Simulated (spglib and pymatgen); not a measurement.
# S structure problem

```cif
data_S48
_chemical_formula_sum 'S48'
_space_group_name_H-M_alt 'P21'
_space_group_IT_number 4
_space_group_name_Hall 'P 2yb'
_cell_length_a 11.05343
_cell_length_b 10.98820
_cell_length_c 11.21437
_cell_angle_alpha 90.000
_cell_angle_beta 96.421
_cell_angle_gamma 90.000
loop_
_atom_site_label
_atom_site_type_symbol
_atom_site_symmetry_multiplicity
_atom_site_Wyckoff_symbol
_atom_site_fract_x
_atom_site_fract_y
_atom_site_fract_z
_atom_site_occupancy
S1 S 2 a 0.21758 0.18995 0.27214 1
S2 S 2 a 0.95781 0.48232 0.04334 1
S3 S 2 a 0.34947 0.91934 0.24629 1
S4 S 2 a 0.46027 0.34713 0.05387 1
S5 S 2 a 0.27211 0.14013 0.74392 1
S6 S 2 a 0.14336 0.41194 0.77464 1
S7 S 2 a 0.23694 0.81165 0.13325 1
S8 S 2 a 0.24547 0.02153 0.34881 1
S9 S 2 a 0.16469 0.55068 0.32884 1
S10 S 2 a 0.29650 0.43687 0.04762 1
S11 S 2 a 0.24294 0.30894 0.66858 1
S12 S 2 a 0.73962 0.01929 0.11647 1
S13 S 2 a 0.04920 0.19027 0.17473 1
S14 S 2 a 0.06978 0.16244 0.99734 1
S15 S 2 a 0.06148 0.76641 0.50115 1
S16 S 2 a 0.54965 0.11742 0.55685 1
S17 S 2 a 0.65218 0.33355 0.38705 1
S18 S 2 a 0.55656 0.63927 0.16402 1
S19 S 2 a 0.04959 0.58560 0.45589 1
S20 S 2 a 0.79276 0.39474 0.03100 1
S21 S 2 a 0.32479 0.48112 0.41167 1
S22 S 2 a 0.54826 0.17890 0.38420 1
S23 S 2 a 0.42947 0.16712 0.01457 1
S24 S 2 a 0.82167 0.28709 0.34471 1
```

**Question.** List the strongest reflections for Cu Kα radiation (λ = 1.54184 Å).

**Answer.** Simulated powder pattern, Cu Kα, λ = 1.54184 Å (kinematic, ideal powder, no thermal factors, no anomalous dispersion; the 30 strongest lines at most, above 1 %, up to 2θ = 90°):

```tsv
2θ (°)	d (Å)	I/Imax (%)	hkl
14.41	6.149	46	(111)
16.14	5.492	14	(200)
18.00	4.928	18	(021)
18.85	4.708	61	(-1 1 2)
19.00	4.671	45	(-2 1 1)
19.37	4.581	37	(-1 2 1)
21.41	4.150	30	(-2 0 2)
22.90	3.884	66	(220)
22.91	3.883	77	(-2 1 2)
23.53	3.780	71	(-1 2 2)
23.65	3.761	43	(-2 2 1)
23.96	3.715	17	(003)
23.99	3.710	44	(202)
24.75	3.597	100	(122)
24.87	3.581	24	(221)
25.31	3.519	48	(013)
25.60	3.480	22	(031)
25.64	3.475	51	(130)
25.75	3.459	19	(-1 1 3)
26.05	3.421	94	(-3 1 1)
26.92	3.312	31	(-2 2 2)
27.15	3.284	22	(131)
27.70	3.221	72	(311)
29.41	3.037	15	(-1 2 3)
33.30	2.691	32	(-1 1 4)
33.60	2.667	22	(041)
34.39	2.608	23	(-1 4 1)+(033)
39.39	2.287	14	(233)
46.42	1.956	16	(044)
48.14	1.890	14	(-2 4 4)
```

Structure: Materials Project mp-557869, relaxed with DFT. By spglib and pymatgen, symprec 0.01 Å.
